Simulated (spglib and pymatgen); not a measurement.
# Rb₅(FeO₂)₃: a form to analyse

A powder of Rb$_{5}$(FeO$_{2}$)$_{3}$ is tetragonal.

Simulated powder pattern, Cu Kα, λ = 1.54184 Å (kinematic, ideal powder, no thermal factors, no anomalous dispersion; the 18 strongest lines at most, above 1 %, up to 2θ = 90°):

```tsv
2θ (°)	I/Imax (%)
23.87	2.7
29.33	51
31.75	3.8
31.83	100
35.10	2.5
41.96	20
42.00	2.3
49.10	6.8
53.62	38
58.23	15
60.85	6.6
66.53	12
68.97	7.6
70.32	7.5
80.84	6.1
81.84	4.8
85.40	7.5
89.22	6.6
```

Problem. What lattice and cell parameters give these lines?

Solution. Centring I, a = b = 8.612 Å, c = 14.845 Å, α = β = γ = 90.00°. Lines: 23.87° (211), 29.33° (220), 31.75° (301), 31.83° (204), 35.10° (312), 41.96° (400), 42.00° (323), 49.10° (008), 53.62° (424), 58.23° (228), 60.85° (440), 66.53° (408), 68.97° (620), 70.32° (604), 80.84° (2 0 12), 81.84° (448), 85.40° (644), 89.22° (628). The structure behind the pattern has space group I-42d (No. 122); the lines alone need not fix it.

Coordinates from mp-1193332 of the Materials Project (computed, not measured). Worked out with spglib and pymatgen to 0.01 Å.
